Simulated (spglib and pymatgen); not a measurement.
Space group Pm-3m (No. 221); a = b = c = 3.716 Å, α = β = γ = 90.00°

```
atom  site  symmetry       x       y       z
----  ----  --------  ------  ------  ------
Tm      1b      m-3m  0.5000  0.5000  0.5000
Tl      1a      m-3m  0.0000  0.0000  0.0000
```

In a 2×2×2 supercell of the conventional cell, repeated periodically, the Tl atom at (0.0000, 0.0000, 0.0000) of the first cell is replaced by Sc; no atom relaxes.

### Question
Give the symmetry of the changed crystal and its independent sites.

### Answer
Cubic, point group m-3m (order 48, from 48), Pearson symbol cP16. Geometry alone; nothing is said of energy. Sites in one of the equivalent settings:

Space group Pm-3m (No. 221); a = 7.432 Å, b = 7.432 Å, c = 7.432 Å, α = 90.00°, β = 90.00°, γ = 90.00°

| atom | site | symmetry | x | y | z |
|---|---|---|---|---|---|
| Tm | 8g | .3m | 0.2500 | 0.2500 | 0.2500 |
| Sc | 1a | m-3m | 0.0000 | 0.0000 | 0.0000 |
| Tl | 3d | 4/mm.m | 0.0000 | 0.0000 | 0.5000 |
| Tl | 3c | 4/mm.m | 0.0000 | 0.5000 | 0.5000 |
| Tl | 1b | m-3m | 0.5000 | 0.5000 | 0.5000 |

Structure: Materials Project mp-515, relaxed with DFT. (spglib and pymatgen; tolerance 0.01 Å.)
